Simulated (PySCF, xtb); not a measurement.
disilanyl anion (H5Si2), SMILES [SiH3][SiH2-], charge -1.

Harmonic wavenumbers (cm⁻¹) from GFN2-xTB in xtb at its own minimum, in rising order: 189, 423, 428, 596, 604, 614, 872, 912, 929, 951, 1712, 1794, 1815, 1886, 1938.

Q: What does PBE-D3(BJ)/def2-SVPD (PySCF 2.14.0) give at its own minimum? (The exact figures need the calculation; the answer reports its results.)

A: 163, 368, 371, 378, 640, 667, 861, 893, 924, 924, 1876, 1880, 1975, 2015, 2016. Paired by order, the mean absolute difference is 75 cm⁻¹ and the zero-point energies are 22.4 and 22.8 kcal/mol.
